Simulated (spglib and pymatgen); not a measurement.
Space group Pnma (No. 62); a = 4.9885 Å, b = 3.8163 Å, c = 7.1442 Å, α = β = γ = 90.00°

```json
[
 {"atom": "Co", "site": "4c", "symmetry": ".m.", "x": "0.1742", "y": "0.7500", "z": "0.4375"},
 {"atom": "Co", "site": "4c", "symmetry": ".m.", "x": "0.4625", "y": "0.2500", "z": "0.2764"},
 {"atom": "Ge", "site": "4c", "symmetry": ".m.", "x": "0.2037", "y": "0.7500", "z": "0.1050"}
]
```

**Question.** Do the factor-group analysis of the Γ-point phonons.

**Answer.** Point group mmm, 12 atoms in the primitive cell, 36 modes. Γ = 6Ag + 3B1g + 6B2g + 3B3g + 3Au + 6B1u + 3B2u + 6B3u. Acoustic: B1u + B2u + B3u. IR active: 5B1u + 2B2u + 5B3u. Raman active: 6Ag + 3B1g + 6B2g + 3B3g. Silent: 3Au. (Labels as in phonopy's character tables, standard setting.)

Coordinates from mp-1102616 of the Materials Project (computed, not measured). (spglib and pymatgen; tolerance 0.01 Å.)
